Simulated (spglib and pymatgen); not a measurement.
```cif
data_Cu2O6Si2
_chemical_formula_sum 'Si2 Cu2 O6'
_space_group_name_H-M_alt 'Pmma'
_space_group_IT_number 51
_space_group_name_Hall '-P 2a 2a'
_cell_length_a 8.95814
_cell_length_b 2.86025
_cell_length_c 4.91824
_cell_angle_alpha 90.000
_cell_angle_beta 90.000
_cell_angle_gamma 90.000
loop_
_atom_site_label
_atom_site_type_symbol
_atom_site_symmetry_multiplicity
_atom_site_Wyckoff_symbol
_atom_site_fract_x
_atom_site_fract_y
_atom_site_fract_z
_atom_site_occupancy
Si1 Si 2 f 0.25000 0.50000 0.12214 1
Cu1 Cu 2 c 0.00000 0.00000 0.50000 1
O1 O 4 j 0.09725 0.50000 0.30434 1
O2 O 2 e 0.75000 0.00000 0.05477 1
```

### Question
Describe the stacking of atomic layers parallel to (110) and the surface mesh of an ideal cut.

### Answer
Surface mesh 4.918 Å × 9.404 Å, angle 90.0°, area 46.25 Å². The stacking repeats (up to a lateral shift) every 2.725 Å. Layers (atoms within 0.1 Å grouped), per mesh:

```tsv
layer	height (Å)	atoms	gap to next (Å)
1	0.00	Si O	0.42
2	0.42	O	0.26
3	0.68	Cu	0.26
4	0.95	O	0.42
5	1.36	O Si	0.42
6	1.78	O	0.26
7	2.04	Cu	0.26
8	2.31	O	0.42
```

Coordinates from mp-16053 of the Materials Project (computed, not measured). Worked out with spglib and pymatgen to 0.01 Å.
